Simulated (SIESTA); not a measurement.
Worked example: relaxation of the atoms of Bi₂Te₃ (R3m, 5 atoms in the cell) in SIESTA.

Level of theory: SIESTA with GGA PBE, numerical atomic orbitals DZP, PseudoDojo PBE standard norm-conserving potentials (rewritten from UPF to PSML).

The change in words: one atom moved by 0.15 angstrom; MD.TypeOfRun: default → CG; MD.Steps: default → 40; MD.MaxForceTol: default → 0.2 eV/Ang. Reference geometry:
```
Bi2Te3
1.0
   10.29289    -2.20095     0.00000
   10.29289     2.20095     0.00000
    9.82226     0.00000     3.78299
Bi Te
2 3
Direct
  0.40000   0.40000   0.40000
  0.60000   0.60000   0.60000
  0.00000   0.00000   0.00000
  0.21000   0.21000   0.21000
  0.79000   0.79000   0.79000
```

Reference input (self-consistent single point, DFT, GGA PBE, numerical atomic orbitals DZP, PseudoDojo PBE standard norm-conserving potentials (rewritten from UPF to PSML)): XC.functional = GGA; XC.authors = PBE; potentials = PseudoDojo PBE standard; PAO.BasisSize = DZP; PAO.EnergyShift = 0.005 Ry; MeshCutoff = 300 Ry; kgrid.MonkhorstPack = 3 3 3; OccupationFunction = FD; ElectronicTemperature = 10 meV; MaxSCFIterations = 150; SCF.Mixer.Method = Broyden; SCF.Mixer.Weight = 0.1. This run's input differs from it in these lines:

```diff
@@ -18,3 +18,3 @@
 %block AtomicCoordinatesAndAtomicSpecies
-    22.985144011   -0.000000000    2.859529036  1
+    23.266424711    0.000000000    2.894522523  1
     34.477716017    0.000000000    4.289293555  1
@@ -44,2 +44,5 @@
 Diag.ParallelOverK           true
+MD.TypeOfRun                 CG
+MD.Steps                     40
+MD.MaxForceTol               0.2 eV/Ang
 WriteForces                  true
```

Output (repeated stretches shortened):

```
        iscf     Eharris(eV)        E_KS(eV)     FreeEng(eV)     dDmax    Ef(eV) dHmax(eV)
   scf:    1   -13001.971507   -13002.659818   -13002.659818  0.686730 -3.439386  4.470544
   scf:    2   -13003.575198   -13003.174674   -13003.174674  0.037876 -3.486298  3.101469
   scf:    3   -13003.759103   -13003.502487   -13003.502487  0.041128 -3.539559  1.781732
   scf:    4   -13003.711507   -13003.647547   -13003.647547  0.069709 -3.619156  0.919810
   scf:    5   -13003.669642   -13003.661384   -13003.661384  0.019379 -3.656219  0.513672
   [... 6 lines left out ...]
   scf:   12   -13003.670131   -13003.670131   -13003.670131  0.000033 -3.699832  0.001702
   scf:   13   -13003.670132   -13003.670131   -13003.670131  0.000019 -3.699982  0.001444
   scf:   14   -13003.670132   -13003.670131   -13003.670131  0.000016 -3.700076  0.001171
   scf:   15   -13003.670132   -13003.670132   -13003.670132  0.000014 -3.700145  0.000943
SCF Convergence by DM+H criterion
max |DM_out - DM_in|         :     0.0000137834
max |H_out - H_in|      (eV) :     0.0009434009
SCF cycle converged after 15 iterations

Using DM_out to compute the final energy and forces

siesta: E_KS(eV) =           -13003.6701

siesta: E_KS - E_eggbox =    -13003.6701

siesta: Atomic forces (eV/Ang):
     1   -1.235858    0.000000   -0.153751
     2    0.509357    0.000000    0.063368
     3    0.166591   -0.000000    0.020725
     4   -0.278956    0.000000   -0.034705
     5    0.839099   -0.000000    0.104391
   Tot    0.000232   -0.000000    0.000029
   Max    1.235858
   Res    0.419256    sqrt( Sum f_i^2 / 3N )
   Max    1.235858    constrained

Stress tensor Voigt[x,y,z,yz,xz,xy] (kbar):      -23.39      -34.18      -34.01       -0.00        1.34       -0.00
   [... lines left out ...]
outcell: Cell volume (Ang**3)        :    171.4009
        iscf     Eharris(eV)        E_KS(eV)     FreeEng(eV)     dDmax    Ef(eV) dHmax(eV)
siesta: FreeEng =    -13003.777220
siesta: Cell volume =        171.400923 Ang**3
siesta:          20.96490883         32.30979569  kBar
   [... lines left out ...]
              2.004   2.003   2.003   2.004   2.003   0.082   0.058   0.033

              0.099   0.044

mulliken: Qtot =       78.000

Mulliken Atomic Populations:
Atom #   charge [q] valence [e]  Species
     1     0.235966   14.764034  Bi
     2     0.237650   14.762350  Bi
     3    -0.190695   16.190695  Te
     4    -0.140399   16.140399  Te
     5    -0.142522   16.142522  Te
 Total    -0.000000
```

The run converged. 

Summary of the result:
| Item | Result |
|---|---|
| Free energy E − TS | -13003.7772 eV |
| Top of the valence band (on the code's own zero) | -3.84 eV |
| Gap on the k-point mesh | 0.34 eV |
| Pressure | 2.10 GPa |
| Largest force (vector length) | 0.172 eV/Å |
| Relaxation steps | 4 |

The starting cell has typed, rounded lattice constants, without a prior relaxation at this level. Its lattice was rescaled by up to half a per cent. For this run, on top of that: one atom moved by 0.15 angstrom. Spin-orbit coupling is off. Values carry the incompleteness of an atom-centred basis.

Cost on one core of a shared machine: roughly 10 min.
